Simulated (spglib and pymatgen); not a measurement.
**MgAlAg structure problem**

An unreduced description of a crystal follows.

```
MgAlAg
1.0
   -8.73602    -2.77180    -4.62808
    0.00000     0.00000     9.25617
    0.00000     2.77180     4.62808
Ag Al Mg
4 4 4
Direct
  0.91113   0.34161   0.58222
  0.64947   0.70000   0.81226
  0.38781   0.34161   0.05890
  0.64947   0.19170   0.82886
  0.14947   0.00524   0.34720
  0.14947   0.53188   0.29392
  0.64947   0.18941   0.32056
  0.14947   0.52259   0.82056
  0.33502   0.01850   0.00611
  0.96392   0.01850   0.63501
  0.83483   0.68389   0.50592
  0.46411   0.68389   0.13520
```

Q: Determine the space group and list the independent atoms.

A: Orthorhombic, point group mm2, Pearson symbol oS24; the primitive cell holds 12 atoms. Sites, in one of the equivalent choices of origin:

Space group Amm2 (No. 38); a = 8.7360 Å, b = 5.5436 Å, c = 9.2562 Å, α = 90.00°, β = 90.00°, γ = 90.00°

```
atom  site  symmetry       x       y       z
----  ----  --------  ------  ------  ------
Mg      4c       .m.  0.3146  0.0000  0.3315
Mg      4c       .m.  0.1856  0.0000  0.6661
Al      2b       mm2  0.5000  0.5000  0.3370
Al      4d       m..  0.0000  0.2367  0.4162
Al      2a       mm2  0.0000  0.0000  0.1702
Ag      4c       .m.  0.2383  0.0000  0.9892
Ag      4e       m..  0.5000  0.2542  0.0935
```

Structure: Materials Project mp-1222060, relaxed with DFT. Analysis: spglib and pymatgen, 0.01 Å.
